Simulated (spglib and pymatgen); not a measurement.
Space group Pmmn, origin choice 1 (No. 59); a = 4.278 Å, b = 5.378 Å, c = 4.379 Å, α = 90.00°, β = 90.00°, γ = 90.00°

```json
[
 {"atom": "Ti", "site": "2a", "symmetry": "mm2", "x": "0.0000", "y": "0.0000", "z": "0.3396"},
 {"atom": "Cu", "site": "4e", "symmetry": "m..", "x": "0.5000", "y": "0.2469", "z": "0.1674"},
 {"atom": "Cu", "site": "2b", "symmetry": "mm2", "x": "0.0000", "y": "0.5000", "z": "0.3182"}
]
```

The cell is strained by -2 % along [010]; perpendicular directions and fractional coordinates are kept.

What space group results, and how do the sites split?

Orthorhombic, point group mmm (order 8, from 8), Pearson symbol oP8. Geometry alone; nothing is said of energy. Sites in one of the equivalent settings:

Space group Pmmn, origin choice 1 (No. 59); a = 4.2779 Å, b = 5.2707 Å, c = 4.3788 Å, α = β = γ = 90.00°

| atom | site | symmetry | x | y | z |
|---|---|---|---|---|---|
| Ti | 2a | mm2 | 0.0000 | 0.0000 | 0.3396 |
| Cu | 4e | m.. | 0.5000 | 0.2469 | 0.1674 |
| Cu | 2b | mm2 | 0.0000 | 0.5000 | 0.3182 |

The structure is the DFT-relaxed one (GGA, GGA+U or r2SCAN) of Materials Project entry mp-12546. Analysis: spglib and pymatgen, 0.01 Å.
